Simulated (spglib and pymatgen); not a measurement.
```cif
data_Co2Fe2Mn4P4
_chemical_formula_sum 'Mn4 Fe2 Co2 P4'
_space_group_name_H-M_alt 'Pmc21'
_space_group_IT_number 26
_space_group_name_Hall 'P 2c -2'
_cell_length_a 3.50383
_cell_length_b 6.66619
_cell_length_c 5.80346
_cell_angle_alpha 90.000
_cell_angle_beta 90.000
_cell_angle_gamma 90.000
loop_
_atom_site_label
_atom_site_type_symbol
_atom_site_symmetry_multiplicity
_atom_site_Wyckoff_symbol
_atom_site_fract_x
_atom_site_fract_y
_atom_site_fract_z
_atom_site_occupancy
Mn1 Mn 2 b 0.50000 0.57918 0.02793 1
Mn2 Mn 2 a 0.00000 0.07952 0.47102 1
Fe1 Fe 2 a 0.00000 0.68798 0.35466 1
Co1 Co 2 b 0.50000 0.18378 0.14759 1
P1 P 2 b 0.50000 0.12726 0.76734 1
P2 P 2 a 0.00000 0.37654 0.23145 1
```

Task: Compute the powder pattern for neutron radiation (λ = 1.5401 Å).

Result: Simulated powder pattern, neutron, λ = 1.5401 Å (kinematic, ideal powder, no thermal factors, coherent scattering alone; the 30 strongest lines at most, above 1 %, up to 2θ = 90°):

```csv
2θ (°),I/Imax (%),hkl
20.27,86,(011)
25.39,9.1,(100)
26.72,27,(020)
28.75,100,(110)
30.78,58,(002)
32.70,9.6,(111)
48.45,36,(130)
48.97,11,(013)
49.02,21,(122)
51.10,19,(131)
52.15,11,(200)
54.81,11,(023)
55.96,37,(113)
56.52,27,(211)
57.47,11,(041)
58.51,25,(132)
59.55,13,(220)
61.33,44,(123)
61.79,35,(202)
63.82,34,(141)
64.40,12,(042)
69.74,11,(133)
74.34,12,(213)
76.55,9.4,(232)
79.05,13,(223)
81.29,14,(241)
84.04,18,(310)
87.38,17,(242)
89.26,24,(025)
89.77,14,(061)
```

The structure is the DFT-relaxed one (GGA, GGA+U or r2SCAN) of Materials Project entry mp-1221920. Worked out with spglib and pymatgen to 0.01 Å.
